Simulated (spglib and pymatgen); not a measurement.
Space group Pbam (No. 55); a = 5.906 Å, b = 11.425 Å, c = 3.408 Å, α = β = γ = 90.00°

```tsv
atom	site	symmetry	x	y	z
Dy	4g	..m	0.1266	0.1506	0.0000
Mn	4g	..m	0.1282	0.4163	0.0000
B	4h	..m	0.2818	0.3162	0.5000
B	4h	..m	0.3621	0.4678	0.5000
B	4h	..m	0.3882	0.0460	0.5000
B	4h	..m	0.4759	0.1907	0.5000
```

Task: List all atoms of the conventional cell.

Result: 24 atoms, in fractional coordinates:

```json
[
 {"atom": "Dy", "x": "0.1266", "y": "0.1506", "z": "0.0000"},
 {"atom": "Dy", "x": "0.3734", "y": "0.6506", "z": "0.0000"},
 {"atom": "Dy", "x": "0.6266", "y": "0.3494", "z": "0.0000"},
 {"atom": "Dy", "x": "0.8734", "y": "0.8494", "z": "0.0000"},
 {"atom": "Mn", "x": "0.1282", "y": "0.4163", "z": "0.0000"},
 {"atom": "Mn", "x": "0.3718", "y": "0.9163", "z": "0.0000"},
 {"atom": "Mn", "x": "0.6282", "y": "0.0837", "z": "0.0000"},
 {"atom": "Mn", "x": "0.8718", "y": "0.5837", "z": "0.0000"},
 {"atom": "B", "x": "0.2182", "y": "0.8162", "z": "0.5000"},
 {"atom": "B", "x": "0.2818", "y": "0.3162", "z": "0.5000"},
 {"atom": "B", "x": "0.7182", "y": "0.6838", "z": "0.5000"},
 {"atom": "B", "x": "0.7818", "y": "0.1838", "z": "0.5000"},
 {"atom": "B", "x": "0.1379", "y": "0.9678", "z": "0.5000"},
 {"atom": "B", "x": "0.3621", "y": "0.4678", "z": "0.5000"},
 {"atom": "B", "x": "0.6379", "y": "0.5322", "z": "0.5000"},
 {"atom": "B", "x": "0.8621", "y": "0.0322", "z": "0.5000"},
 {"atom": "B", "x": "0.1118", "y": "0.5460", "z": "0.5000"},
 {"atom": "B", "x": "0.3882", "y": "0.0460", "z": "0.5000"},
 {"atom": "B", "x": "0.6118", "y": "0.9540", "z": "0.5000"},
 {"atom": "B", "x": "0.8882", "y": "0.4540", "z": "0.5000"},
 {"atom": "B", "x": "0.0241", "y": "0.6907", "z": "0.5000"},
 {"atom": "B", "x": "0.4759", "y": "0.1907", "z": "0.5000"},
 {"atom": "B", "x": "0.5241", "y": "0.8093", "z": "0.5000"},
 {"atom": "B", "x": "0.9759", "y": "0.3093", "z": "0.5000"}
]
```

Structure: Materials Project mp-1190895, relaxed with DFT. Worked out with spglib and pymatgen to 0.01 Å.
